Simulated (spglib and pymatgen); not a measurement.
# H2: a form to analyse

Input:

```
CELL_PARAMETERS angstrom
      7.17722     0.00000     0.00000
      0.00000     7.18693     0.00000
      0.00000     0.00000     7.20815
ATOMIC_POSITIONS crystal
  H  0.36553 0.72174 0.64726
  H  0.13447 0.27826 0.14726
  H  0.86553 0.77826 0.35274
  H  0.63447 0.22174 0.85274
  H  0.64452 0.14926 0.78027
  H  0.85548 0.85074 0.28027
  H  0.14452 0.35074 0.21973
  H  0.35548 0.64926 0.71973
```

**Question.** Determine the space group and list the independent atoms.

**Answer.** Orthorhombic, point group 222, Pearson symbol oP8; the primitive cell holds 8 atoms. Sites, in one of the equivalent choices of origin:

Space group P2₁2₁2₁ (No. 19); a = 7.1772 Å, b = 7.1869 Å, c = 7.2081 Å, α = β = γ = 90.00°

| atom | site | symmetry | x | y | z |
|---|---|---|---|---|---|
| H | 4a | 1 | 0.1345 | 0.2783 | 0.1473 |
| H | 4a | 1 | 0.1445 | 0.3507 | 0.2197 |

Coordinates from mp-730101 of the Materials Project (computed, not measured). Analysis: spglib and pymatgen, 0.01 Å.
